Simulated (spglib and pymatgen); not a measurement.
**NdH₃(SeO₄)₃ structure problem**

```cif
data_H6Nd2O24Se6
_chemical_formula_sum 'Nd2 H6 Se6 O24'
_space_group_name_H-M_alt 'P63/m'
_space_group_IT_number 176
_space_group_name_Hall '-P 6c'
_cell_length_a 9.47907
_cell_length_b 9.47907
_cell_length_c 6.24949
_cell_angle_alpha 90.000
_cell_angle_beta 90.000
_cell_angle_gamma 120.000
loop_
_atom_site_label
_atom_site_type_symbol
_atom_site_symmetry_multiplicity
_atom_site_Wyckoff_symbol
_atom_site_fract_x
_atom_site_fract_y
_atom_site_fract_z
_atom_site_occupancy
Nd1 Nd 2 c 0.33333 0.66667 0.25000 1
H1 H 6 h 0.16356 0.10871 0.25000 1
Se1 Se 6 h 0.39981 0.10612 0.25000 1
O1 O 6 h 0.03925 0.48114 0.25000 1
O2 O 12 i 0.45428 0.21655 0.03377 1
O3 O 6 h 0.18496 0.01740 0.25000 1
```

Q: Which lines does a powder of this crystal give with Co Kα radiation (λ = 1.79026 Å)?

A: Simulated powder pattern, Co Kα, λ = 1.79026 Å (kinematic, ideal powder, no thermal factors, no anomalous dispersion; the 30 strongest lines at most, above 1 %, up to 2θ = 90°):

| 2θ (°) | I/Imax (%) | hkl |
|---|---|---|
| 12.52 | 58 | (1 0 -1 0) |
| 20.74 | 5.5 | (1 0 -1 1) |
| 21.77 | 6.4 | (1 1 -2 0) |
| 25.19 | 10 | (2 0 -2 0) |
| 27.42 | 67 | (1 1 -2 1) |
| 30.25 | 100 | (2 0 -2 1) |
| 33.29 | 33 | (0002) |
| 33.54 | 28 | (2 1 -3 0)+(1 2 -3 0) |
| 37.58 | 41 | (1 2 -3 1)+(2 1 -3 1) |
| 38.19 | 5.5 | (3 0 -3 0) |
| 41.85 | 4.5 | (3 0 -3 1) |
| 46.30 | 15 | (1 3 -4 0)+(3 1 -4 0) |
| 47.98 | 21 | (1 2 -3 2)+(2 1 -3 2) |
| 49.47 | 6.7 | (3 1 -4 1)+(1 3 -4 1) |
| 51.55 | 16 | (3 0 -3 2) |
| 55.99 | 8.2 | (1 1 -2 3) |
| 56.76 | 5.6 | (3 2 -5 0)+(2 3 -5 0) |
| 57.62 | 13 | (2 0 -2 3) |
| 58.21 | 6.7 | (1 3 -4 2)+(3 1 -4 2) |
| 59.53 | 28 | (3 2 -5 1)+(2 3 -5 1) |
| 59.96 | 14 | (1 4 -5 0)+(4 1 -5 0) |
| 62.34 | 9.1 | (1 2 -3 3)+(2 1 -3 3) |
| 62.91 | 8.0 | (4 0 -4 2) |
| 67.41 | 6.0 | (3 2 -5 2)+(2 3 -5 2) |
| 69.91 | 6.8 | (0004) |
| 70.34 | 17 | (1 4 -5 2)+(4 1 -5 2) |
| 77.19 | 6.1 | (5 1 -6 1)+(1 5 -6 1) |
| 79.69 | 14 | (3 2 -5 3)+(2 3 -5 3) |
| 79.80 | 4.4 | (2 1 -3 4)+(1 2 -3 4) |
| 85.46 | 6.6 | (3 4 -7 1)+(4 3 -7 1) |

Coordinates from mp-1202675 of the Materials Project (computed, not measured). By spglib and pymatgen, symprec 0.01 Å.
